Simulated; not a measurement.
Reaction: C4H8 (but-1-ene, SMILES C=CCC) → C3H5 (SMILES [CH2]C=C, doublet) + CH3 (SMILES [CH3], doublet) (the C-C bond breaks)
Each species at its own B3LYP-D3(BJ)/def2-TZVP minimum, one conformer.

Total energies in hartree. Open shells are spin-unrestricted; no spin-orbit coupling. Correlated methods leave the cores frozen. No relativity. The UHF reference of C3H5 ([CH2]C=C, doublet) is spin-contaminated (<S^2> up to 0.20 over the pure value in the sets run).

```tsv
species	HF/cc-pVTZ	CCSD(T)/cc-pVTZ	HF/cc-pVQZ	CCSD(T)/cc-pVQZ	CCSD(T)/cc-pVDZ	CCSDT(Q)/cc-pVDZ
1: C4H8 (SMILES C(CC)=C)	-156.16405	-156.92162	-156.17416	-156.96786	-156.75417	-156.75635
2: C3H5 (SMILES C(=C)[CH2], doublet)	-116.51146	-117.03223	-116.51898	-117.06590	-116.91163	-116.91406
3: CH3 (SMILES [CH3], doublet)	-39.57748	-39.76098	-39.58026	-39.77245	-39.71583	-39.71634
```

**Question.** Work out the bond dissociation energy (electronic) in kJ/mol: take Hartree-Fock from cc-pVQZ, extrapolate the CCSD(T) correlation energy as X^-3 (X = 3, 4), and add CCSDT(Q) - CCSD(T) in cc-pVDZ. 1 hartree = 2625.5 kJ/mol.

**Answer.** 
Species 1: correlation (64·(-0.79370) - 27·(-0.75757))/37 = -0.82007; step -0.00218; E1 = -156.17416 + (-0.82007) + (-0.00218) = -156.99641
Species 2: correlation (64·(-0.54692) - 27·(-0.52077))/37 = -0.56600; step -0.00243; E2 = -116.51898 + (-0.56600) + (-0.00243) = -117.08741
Species 3: correlation (64·(-0.19219) - 27·(-0.18350))/37 = -0.19853; step -0.00051; E3 = -39.58026 + (-0.19853) + (-0.00051) = -39.77930
-1·E1 +1·E2 +1·E3 = 0.12970 hartree = 340.5 kJ/mol.
